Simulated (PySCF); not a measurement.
Gas-phase reaction: 2 SnF2 + CF3 ⇌ 2 SnF3 + CF

Energies from PySCF, thermal terms from the rigid-rotor harmonic-oscillator model, ideal gas at 1 bar. † marks an energy on the PBE0/def2-TZVP geometry and frequencies; other levels use their own. MP2 and CCSD(T) freeze the core. Open shells (unrestricted): CF3 (multiplicity 2), SnF3 (multiplicity 2), CF (multiplicity 2, electronic degeneracy 4); the rest are closed-shell singlets. Spin-orbit splitting is ignored; it lowers the true energy and changes the entropy of CF. B3LYP is the form with VWN-RPA correlation. Sn: scalar-relativistic def2 core potential, no spin-orbit coupling. SnF3: computed as isolated molecules; such fragments, hydroxides, amides, oligomers or adducts are transient or little studied in the gas. MP2 isn't extrapolated to the basis-set limit; its ΔH°(298 K) is 371.2 kJ in def2-SVP and 394.0 kJ in def2-TZVPP. CCSD(T) isn't extrapolated to the basis-set limit; its ΔH°(298 K) is 386.7 kJ in def2-SVP and 364.2 kJ in def2-TZVPP. The harmonic model lacks anharmonicity and excited electronic states, which grow with temperature; levels with a mode under 35 cm⁻¹ are left out.

```tsv
level	ΔE electronic, kJ	ΔH°(298 K), kJ	ΔS°(298 K), J/K	ΔG°(600 K), kJ
B3LYP/def2-TZVP†	393	384	17	372
BLYP/def2-TZVP†	384	376	17	364
CCSD(T)/def2-SVP†	395	387	17	375
MP2/def2-SVP†	379	371	17	359
PBE/def2-SVP	446	437	22	422
PBE/def2-TZVP†	399	391	17	379
PBE0/def2-TZVP	399	391	17	379
r2SCAN/def2-TZVP†	374	366	17	354
LDA/def2-TZVP†	466	458	17	446
```
ΔH° is lowest at r2SCAN/def2-TZVP† and highest at LDA/def2-TZVP†. No reference value is set beside these.
